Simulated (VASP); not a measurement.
# HgPb with PBE + TS: from relaxation to properties, part 2 of 5

What structure does HgPb take at this level, and what are its properties? The cell is invented: it takes the structure of a Materials Project entry for CaPb (space group 123 there), with some of its atoms replaced by other elements, volume scaled by an estimate. It may not be a known or stable phase. The atoms of the start are displaced at random from the sites of a P4/mmm cell.

VASP 6.6.1, plane waves and PAW; the level of theory is named at each step.

Still holding for the runs below: The k-mesh is coarse for a metal.

So far. Step 3 (Full relaxation (PBE + TS)): It ends with a largest force of 0.005 eV/Å and a pressure of 0.01 GPa.

## (4) Second relaxation

Level of this step: PBE with TS; plane waves and PAW (Pb_d, Hg); invented cell (VASP).

The basis stayed that of the start cell while the cell moved. A rerun from the cell reached resets it; the error of the finite cutoff stays. The mesh changes with the cell too.

File INCAR:

```
SYSTEM = HgPb
PREC = Accurate
ENCUT = 400
EDIFF = 1E-06
NELM = 100
ISMEAR = 1
SIGMA = 0.2
LREAL = .FALSE.
ALGO = Normal
GGA = PE
IVDW = 20
LORBIT = 11
LWAVE = .FALSE.
LCHARG = .FALSE.
IBRION = 2
NSW = 60
ISIF = 3
EDIFFG = -0.01
```

File POSCAR:

```
HgPb
1.0
    3.5581976700      0.0000000000      0.0000000000
    0.0000000000      4.2359485300      0.0000000000
    0.0000000000      0.0000000000      3.5582886900
Pb Hg
1 1
Direct
    0.5000000000      0.0000000000      0.4999642680
    0.0000000000      0.5000000000      0.0013787330
```

File KPOINTS:

```
Automatic mesh
0
Gamma
8 6 8
0 0 0
```

Potentials, in the order of the species: Pb_d and Hg (PBE family, release 64).

The cell reached was symmetrised within 0.01 Å before this step, which raises the operations from 1 to 4, which the run then keeps.

On the command line:

```sh
$ mpirun -np 1 vasp_std
```

Numbers of over 12 decimals in the logs are rounded to 6 here.

The program printed:

```text
[... set-up lines as in an earlier step ...]
 entering main loop
       N       E                     dE             d eps       ncg     rms          rms(c)
DAV:   1     0.212422572927E+03    0.21242E+03   -0.12003E+04  3401   0.145E+03
DAV:   2     0.674081100896E+01   -0.20568E+03   -0.20196E+03  3422   0.380E+02
DAV:   3    -0.362527439589E+01   -0.10366E+02   -0.10274E+02  4340   0.100E+02
DAV:   4    -0.378390916127E+01   -0.15863E+00   -0.15844E+00  3909   0.131E+01
DAV:   5    -0.378899124507E+01   -0.50821E-02   -0.50819E-02  4520   0.224E+00    0.275E+00
DAV:   6    -0.367831334133E+01    0.11068E+00   -0.36783E-01  3618   0.589E+00    0.251E+00
DAV:   7    -0.367363045817E+01    0.46829E-02   -0.37710E-02  3806   0.153E+00    0.145E+00
DAV:   8    -0.367258364916E+01    0.10468E-02   -0.45138E-03  4375   0.900E-01    0.813E-02
DAV:   9    -0.367253302872E+01    0.50620E-04   -0.83998E-04  4016   0.324E-01    0.251E-02
DAV:  10    -0.367254481896E+01   -0.11790E-04   -0.92638E-05  3747   0.117E-01    0.140E-02
DAV:  11    -0.367254419288E+01    0.62608E-06   -0.68405E-06  4217   0.278E-02
 augmentation electrons   26.903843
 total        electrons   26.903843
 augmentation electrons   6060.37300533032
 total        electrons   6060.37300533032
 augmentation electrons   11.104043
 soft         electrons   15.799800
 total        electrons   26.903843
 translations:           2           2           2
   1 F= -.42784290E+01 E0= -.42798859E+01  d E =-.427843E+01
 curvature:   0.00 expect dE= 0.000E+00 dE for cont linesearch  0.000E+00
 trial: gam= 0.00000 g(F)=  0.335E-05 g(S)=  0.219E-02 ort = 0.000E+00 (trialstep = 0.100E+01)
 search vector abs. value=  0.219E-02
 bond charge predicted
       N       E                     dE             d eps       ncg     rms          rms(c)
DAV:   1    -0.372727060684E+01   -0.54726E-01   -0.12634E+00  3523   0.181E+01    0.138E+00
DAV:   2    -0.368673760199E+01    0.40533E-01   -0.10488E-01  3570   0.497E+00    0.457E-01
DAV:   3    -0.368219261452E+01    0.45450E-02   -0.13887E-02  3957   0.171E+00    0.328E-01
DAV:   4    -0.368181916884E+01    0.37345E-03   -0.13536E-03  5014   0.505E-01    0.448E-02
DAV:   5    -0.368179944133E+01    0.19728E-04   -0.14507E-04  3705   0.134E-01    0.259E-02
DAV:   6    -0.368179694609E+01    0.24952E-05   -0.25387E-05  4006   0.677E-02    0.443E-03
DAV:   7    -0.368179677864E+01    0.16745E-06   -0.14530E-06  2404   0.145E-02
 augmentation electrons   26.825266
 total        electrons   26.825266
 augmentation electrons   5639.56815594568
 total        electrons   5639.56815594568
 augmentation electrons   11.027910
 soft         electrons   15.797357
 total        electrons   26.825266
 translations:           2           2           2
   2 F= -.42796851E+01 E0= -.42810524E+01  d E =-.125605E-02
[...]
3 F= -.42796823E+01 E0= -.42810523E+01  d E =-.125325E-02
[...]
4 F= -.42796779E+01 E0= -.42810500E+01  d E =-.124890E-02
[...]
5 F= -.42797970E+01 E0= -.42811048E+01  d E =-.119103E-03
[...]
6 F= -.42798624E+01 E0= -.42811029E+01  d E =-.184497E-03
[...]
7 F= -.42798763E+01 E0= -.42809691E+01  d E =-.198351E-03
 curvature:  -0.27 expect dE=-0.432E-05 dE for cont linesearch -0.257E-05
 ZBRENT: bracketing found
 ZBRENT: interpolating
 opt :   2.9455  next Energy=    -4.279892 (dE=-0.214E-03)
 bond charge predicted
       N       E                     dE             d eps       ncg     rms          rms(c)
DAV:   1    -0.368216592657E+01   -0.28448E-03   -0.20820E-02  3755   0.135E+00    0.913E-02
DAV:   2    -0.368196158328E+01    0.20434E-03   -0.34617E-04  4462   0.222E-01    0.558E-02
DAV:   3    -0.368183974230E+01    0.12184E-03   -0.18991E-04  4462   0.180E-01    0.928E-03
DAV:   4    -0.368184061246E+01   -0.87016E-06   -0.17440E-05  3533   0.460E-02    0.623E-03
DAV:   5    -0.368184046207E+01    0.15039E-06   -0.53325E-07  1790   0.112E-02
 augmentation electrons   26.270487
 total        electrons   26.270487
 augmentation electrons   2579.51000556663
 total        electrons   2579.51000556663
 augmentation electrons   10.472712
 soft         electrons   15.797776
 total        electrons   26.270488
 translations:           2           2           2
   8 F= -.42798858E+01 E0= -.42810459E+01  d E =-.207871E-03
 curvature:  -1.62 expect dE=-0.194E-04 dE for cont linesearch -0.112E-07
 trial: gam= 0.15042 g(F)=  0.132E-05 g(S)=  0.107E-04 ort =-0.101E-05 (trialstep = 0.138E+01)
 search vector abs. value=  0.150E-04
 reached required accuracy - stopping structural energy minimisation
```

Run time: 2 min. Hardware: 1 MPI rank of Intel Xeon Platinum 8488C (Sapphire Rapids), shared host; peak memory 0.2 GiB.

OUTCAR, selected parts (step 4):

```text
  LATTYP: Found a simple orthorhombic cell.
 ALAT       =     3.5581976700
 B/A-ratio  =     1.0000255804
 C/A-ratio  =     1.1904758878

 Subroutine GETGRP returns: Found  4 space group operations
 (whereof  4 operations were pure point group operations)

The static configuration has the point symmetry C_2v.

 Found    100 irreducible k-points:

   k-points           NKPTS =    100   k-points in BZ     NKDIM =    100   number of bands    NBANDS=     17

   dimension x,y,z NGX =    24 NGY =   28 NGZ =   24
   dimension x,y,z NGXF=    48 NGYF=   56 NGZF=   48

   ENCUT  =  400.0 eV  29.40 Ry    5.42 a.u.   5.80  6.91  5.80*2*pi/ulx,y,z

   NELECT =      26.0000    total number of electrons

 E-fermi :   5.3244

 k-point     1 :       0.0000    0.0000    0.0000
  band No.  band energies     occupation
    ...
      9      -1.4287      2.00000
     10      -1.4287      2.00000
     11      -1.3176      2.00000
     12       3.6330      2.00000
     13       4.6303      2.00001
     14       7.6314     -0.00000
     15       7.6316     -0.00000
     16      11.9432      0.00000
     17      13.0116      0.00000

 k-point     2 :       0.1250    0.0000    0.0000
  band No.  band energies     occupation
    ...
      9      -1.5020      2.00000
     10      -1.4294      2.00000
     11      -1.3620      2.00000
     12       3.2141      2.00000
     13       4.9383      2.01991
     14       7.0251     -0.00000
     15       7.8999     -0.00000
     16      12.3361      0.00000
     17      14.1418      0.00000

  Hirshfeld charges:
            ion         q(e)
   ------------------------------
      1     Pb      -0.04757729
      2     Hg       0.04757729

  Number of pair interactions contributing to vdW energy:   29012

  Edisp (eV):   -0.59805

  Total       0.01186     0.01256     0.01200     0.00000     0.00000     0.00000
  in kB       0.35034     0.37102     0.35449     0.00000     0.00000     0.00000
  external pressure =        0.36 kB  Pullay stress =        0.00 kB

  energy-cutoff  :      400.00
  volume of cell :       54.23
      direct lattice vectors                 reciprocal lattice vectors
     3.582323542  0.000000000  0.000000000     0.279148432  0.000000000  0.000000000
     0.000000000  4.225503997  0.000000000     0.000000000  0.236658160  0.000000000
     0.000000000  0.000000000  3.582285467     0.000000000  0.000000000  0.279151399

 POSITION                                       TOTAL-FORCE (eV/Angst)
 -----------------------------------------------------------------------------------
      1.79116      0.00000      1.79206         0.000000      0.000000      0.003694
      0.00000      2.11275      0.00390         0.000000      0.000000     -0.003694
 -----------------------------------------------------------------------------------
    total drift:                                0.000000      0.000000      0.000596

  FREE ENERGIE OF THE ION-ELECTRON SYSTEM (eV)
  ---------------------------------------------------
  free  energy   TOTEN  =        -4.2798857708 eV

  energy  without entropy=       -4.2833660957  energy(sigma->0) =       -4.28104588

 total charge
# of ion       s       p       d       tot
------------------------------------------
    1        1.408   0.692   9.818  11.918
    2        0.897   0.269   9.304  10.469
--------------------------------------------------
tot          2.305   0.961  19.122  22.388

[... 1 part as in an earlier step ...]

[... 7 further parts left out ...]
```

CONTCAR:

```
HgPb
   1.00000000000000
     3.5823235417972370    0.0000000000000000    0.0000000000000000
     0.0000000000000000    4.2255039969257728    0.0000000000000000
     0.0000000000000000    0.0000000000000000    3.5822854674585822
  Pb              Hg
     1     1
Direct
     0.5000000000000000    0.0000000000000000    0.5002549069338428
     0.0000000000000000    0.5000000000000000    0.0010880940661593
```

The run keeps the 4 symmetry operations of its start, so it cannot find a distortion of lower symmetry.

The steps of the relaxation:

```csv
step,energy less that of the first step (eV),largest force (eV/Å),pressure (GPa),volume (Å³)
1,0.0000,0.0059,0.50,53.63
2,-0.0013,0.0046,-0.06,54.28
3,-0.0013,0.0050,-0.05,54.26
4,-0.0012,0.0051,-0.03,54.25
5,-0.0014,0.0040,-0.02,54.24
6,-0.0014,0.0035,0.00,54.24
7,-0.0014,0.0025,0.03,54.22
8,-0.0015,0.0037,0.04,54.23
```

```csv
cell as run,before,after,change
a (Å),3.558,3.582,+0.7 %
b (Å),4.236,4.226,-0.2 %
c (Å),3.558,3.582,+0.7 %
volume (Å³/atom),26.82,27.11,+1.1 %
```

Final coordinates:

```xyz
2
Lattice="3.5823 0.0000 0.0000 0.0000 4.2255 0.0000 0.0000 0.0000 3.5823" Properties=species:S:1:pos:R:3 pbc="T T T"
Pb    1.7912    0.0000    1.7921
Hg    0.0000    2.1128    0.0039
```

This step gave:

```yaml
irreducible_k_points: 100
symmetry_operations: 4
free_energy_toten: -4.280 eV
energy_at_zero_smearing: -4.281 eV
fermi_energy: 5.324 eV
pressure: 0.03586 GPa
scf_cycles_over_all_ionic_steps: 46
```

It ends with a largest force of 0.004 eV/Å and a pressure of 0.04 GPa.

## (5) Density, ELF and potential (PBE + TS)

A single point on the relaxed cell gives a clean self-consistent state, with density, ELF and potential written out.

INCAR, as its differences from that of step 4:

```diff
@@ -13,6 +13,5 @@
 LWAVE = .FALSE.
-LCHARG = .FALSE.
-IBRION = 2
-NSW = 60
-ISIF = 3
-EDIFFG = -0.01
+LCHARG = .TRUE.
+ISIF = 2
+LELF = .TRUE.
+LVHAR = .TRUE.
```

File POSCAR:

```
HgPb
1.0
    3.5823045000      0.0000000000      0.0000000000
    0.0000000000      3.5823045000      0.0000000000
    0.0000000000      0.0000000000      4.2255040000
Pb Hg
1 1
Direct
    0.0000000000      0.0000000000      0.0000000000
    0.5000000000      0.5000000000      0.5000000000
```

File KPOINTS:

```
Automatic mesh
0
Gamma
8 8 6
0 0 0
```

The cell reached was symmetrised within 0.01 Å before this step, which raises the operations from 4 to 16, which the run then keeps.

On the command line:

```sh
$ mpirun -np 1 vasp_std
```

The program printed:

```text
[... set-up lines as in an earlier step ...]
 entering main loop
       N       E                     dE             d eps       ncg     rms          rms(c)
DAV:   1     0.206895627592E+03    0.20690E+03   -0.11593E+04  2057   0.141E+03
DAV:   2     0.586392930984E+01   -0.20103E+03   -0.19726E+03  2049   0.379E+02
DAV:   3    -0.364053570603E+01   -0.95045E+01   -0.94693E+01  2548   0.976E+01
DAV:   4    -0.378963546363E+01   -0.14910E+00   -0.14902E+00  2454   0.127E+01
DAV:   5    -0.379473674831E+01   -0.51013E-02   -0.51005E-02  2658   0.216E+00    0.267E+00
DAV:   6    -0.368774539348E+01    0.10699E+00   -0.35843E-01  2193   0.579E+00    0.244E+00
DAV:   7    -0.368321748105E+01    0.45279E-02   -0.35674E-02  2266   0.151E+00    0.142E+00
DAV:   8    -0.368228142242E+01    0.93606E-03   -0.45262E-03  2625   0.901E-01    0.775E-02
DAV:   9    -0.368224474454E+01    0.36678E-04   -0.81291E-04  2387   0.321E-01    0.254E-02
DAV:  10    -0.368225728991E+01   -0.12545E-04   -0.93495E-05  2287   0.115E-01    0.139E-02
DAV:  11    -0.368225672672E+01    0.56319E-06   -0.73134E-06  2483   0.289E-02
 augmentation electrons   27.850022
 total        electrons   27.850022
 augmentation electrons   13875.2145321089
 total        electrons   13875.2145321089
 augmentation electrons   12.052189
 soft         electrons   15.797834
 total        electrons   27.850023
 translations:           2           2           2
   1 F= -.42802975E+01 E0= -.42814575E+01  d E =0.347992E-02
```

Elapsed: 28 s, on 1 MPI rank; peak memory 0.17 GiB.

OUTCAR, selected parts (step 5):

```text
  LATTYP: Found a simple tetragonal cell.
 ALAT       =     3.5823045000
 C/A-ratio  =     1.1795490863

 Subroutine GETGRP returns: Found 16 space group operations
 (whereof 16 operations were pure point group operations)

The static configuration has the point symmetry D_4h.

 Found     60 irreducible k-points:

   k-points           NKPTS =     60   k-points in BZ     NKDIM =     60   number of bands    NBANDS=     17

   ENCUT  =  400.0 eV  29.40 Ry    5.42 a.u.   5.84  5.84  6.89*2*pi/ulx,y,z

   NELECT =      26.0000    total number of electrons

 E-fermi :   5.3246

 k-point     1 :       0.0000    0.0000    0.0000
  band No.  band energies     occupation
    ...
      9      -1.4286      2.00000
     10      -1.4286      2.00000
     11      -1.3176      2.00000
     12       3.6330      2.00000
     13       4.6306      2.00001
     14       7.6316     -0.00000
     15       7.6316     -0.00000
     16      11.9436      0.00000
     17      13.0121      0.00000

 k-point     2 :       0.1250    0.0000    0.0000
  band No.  band energies     occupation
    ...
      9      -1.5019      2.00000
     10      -1.4294      2.00000
     11      -1.3620      2.00000
     12       3.2143      2.00000
     13       4.9386      2.01992
     14       7.0253     -0.00000
     15       7.8999     -0.00000
     16      12.3364      0.00000
     17      14.1424      0.00000

  Hirshfeld charges:
            ion         q(e)
   ------------------------------
      1     Pb      -0.04752733
      2     Hg       0.04752733

  Edisp (eV):   -0.59804

  Total       0.01596     0.01596     0.00947     0.00000     0.00000     0.00000
  in kB       0.47147     0.47147     0.27991     0.00000     0.00000     0.00000
  external pressure =        0.41 kB  Pullay stress =        0.00 kB

  energy-cutoff  :      400.00
  volume of cell :       54.23
      direct lattice vectors                 reciprocal lattice vectors
     3.582304500  0.000000000  0.000000000     0.279149916  0.000000000  0.000000000
     0.000000000  3.582304500  0.000000000     0.000000000  0.279149916  0.000000000
     0.000000000  0.000000000  4.225504000     0.000000000  0.000000000  0.236658160

 POSITION                                       TOTAL-FORCE (eV/Angst)
 -----------------------------------------------------------------------------------
      0.00000      0.00000      0.00000         0.000000      0.000000      0.000000
      1.79115      1.79115      2.11275         0.000000      0.000000      0.000000
 -----------------------------------------------------------------------------------
    total drift:                                0.000000      0.000000     -0.000000

  FREE ENERGIE OF THE ION-ELECTRON SYSTEM (eV)
  ---------------------------------------------------
  free  energy   TOTEN  =        -4.2802974798 eV

  energy  without entropy=       -4.2837774005  energy(sigma->0) =       -4.28145745

[... 3 parts as in an earlier step ...]

[... 7 further parts left out ...]
```

Numbers from this step:

* SCF cycles: 11
* irreducible k-points: 60
* symmetry operations: 16
* Fermi energy: 5.325 eV
* pressure: 0.04076 GPa

Valence electrons inside each PAW sphere by angular momentum. Sphere charges, by row:

```csv
atom,s (e),p (e),d (e),tot (e)
Pb1,1.408,0.692,9.818,11.92
Hg2,0.897,0.269,9.304,10.47
```

ELF in the ac plane at fractional y = 0.000, with atoms of Pb within 0.2 Å of it. It is the smooth field of the valence electrons, not physical close to the nuclei.

Ten even steps from '0' (0.08) to '9' (0.51), each cell a mean:
```
21488532358831
24797422357963
78975321246898
88753211124578
55432111112345
22211111111122
00000000010000
00000000000000
00000000000000
22111111111112
44322111112334
87643211123567
89974321235799
35896422347974
11598532358841
91388532369722
```
Columns run along a (3.6 Å), rows up along c (4.2 Å). Atoms in or near the plane, at fractional coordinates: Pb at (0.00, 0.00).

Valence density in the ac plane at fractional y = 0.000, with atoms of Pb within 0.2 Å of it. It is the smooth field of the valence electrons, not physical close to the nuclei.

Ten even steps from '_' (0.1 e/Å³) to '@' (8.0 e/Å³), each cell a mean:
```
%%**==..______________::==##
++==::..______________..--==
::::..__________________..::
____________________________
____________________________
____________________________
____________________________
____________________________
____________________________
____________________________
____________________________
____________________________
....______________________..
==--::________________..::==
##**==..______________::==**
@@%%==::______________::++%%
```
Columns run along a (3.6 Å), rows up along c (4.2 Å). Atoms in or near the plane, at fractional coordinates: Pb at (0.00, 0.00).

Electrostatic potential energy in the ac plane at fractional y = 0.000, with atoms of Pb within 0.2 Å of it. With pseudopotentials it is smooth inside the atoms' cores, unlike the true potential.

Values in eV, 16 rows by 14 columns, each cell a mean:
```
-87 -84 -68 -38 -12  -2   0   1   0  -3 -17 -46 -72 -85
-77 -70 -52 -26  -7  -1   1   1   0  -2 -10 -33 -56 -72
-48 -42 -28 -11  -3   0   1   2   1  -1  -4 -15 -31 -44
-17 -13  -7  -3   0   1   2   2   2   1  -1  -4  -9 -14
 -3  -3  -2   0   1   2   2   3   2   2   1  -1  -2  -3
  0   1   1   2   2   2   3   3   3   2   2   2   1   0
  2   2   2   2   3   3   2   2   3   3   3   2   2   2
  3   3   3   3   3   3   2   2   2   3   3   3   3   3
  2   2   2   3   3   3   2   2   2   3   3   3   2   2
  1   1   2   2   2   2   3   3   3   2   2   2   1   1
 -2  -2  -1   1   2   2   3   3   2   2   1   0  -1  -2
-12 -10  -5  -2   0   1   2   2   2   1   0  -3  -6 -10
-38 -32 -20  -7  -2   0   2   2   2   0  -3 -10 -23 -34
-71 -63 -46 -22  -5  -1   1   2   1  -1  -8 -28 -50 -66
-86 -82 -65 -36 -11  -2   0   1   0  -3 -16 -44 -70 -84
-87 -86 -74 -43 -14  -3   0   1   0  -3 -20 -51 -78 -87
```
Columns run along a (3.6 Å; values clipped at the 3rd and 97th percentile), rows up along c (4.2 Å). Atoms in or near the plane, at fractional coordinates: Pb at (0.00, 0.00).

The pressure is 0.04 GPa and the largest force 0.000 eV/Å.

(Continued in part 3 of 5.)

[Lines on the potential files, build, host, timing and source positions are cut from VASP's logs without a mark.]

[Logs are printed without paths, hosts, clocks, repeated set-up lines and the standing remarks that a program may print on its own settings, such as how far it seeks lower states.]

[Hosts, paths, dates, database ids (printed as entryN), source tags and the programs' standing remarks are cut or masked in the printed files.]

[A measured line is paired with the nearest computed mode of its activity, which favours agreement.]

[In band tables of VASP the shares of atoms and orbitals are scaled to a sum of 1 inside the atoms' spheres.]
